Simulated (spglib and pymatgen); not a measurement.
# Ti₃H₃Au: a form to analyse

Space group Pm-3n (No. 223); a = b = c = 5.2741 Å, α = β = γ = 90.00°

| atom | site | symmetry | x | y | z |
|---|---|---|---|---|---|
| Ti | 6c | -4m.2 | 0.0000 | 0.5000 | 0.2500 |
| H | 6d | -4m.2 | 0.0000 | 0.2500 | 0.5000 |
| Au | 2a | m-3. | 0.0000 | 0.0000 | 0.0000 |

### Question
List the strongest reflections for Fe Kα radiation (λ = 1.93735 Å).

### Answer
Simulated powder pattern, Fe Kα, λ = 1.93735 Å (kinematic, ideal powder, no thermal factors, no anomalous dispersion; the 30 strongest lines at most, above 1 %, up to 2θ = 90°):

```
2θ (°)  d (Å)  I/Imax (%)    hkl
------  -----  ----------  -----
30.11   3.729          80  (110)
43.10   2.637          46  (200)
48.50   2.359          18  (210)
53.47   2.153         100  (211)
62.60   1.865          12  (220)
71.01   1.668          18  (310)
82.94   1.463         3.6  (320)
86.82   1.410          56  (321)
```

Structure: Materials Project mp-1104290, relaxed with DFT. (spglib and pymatgen; tolerance 0.01 Å.)
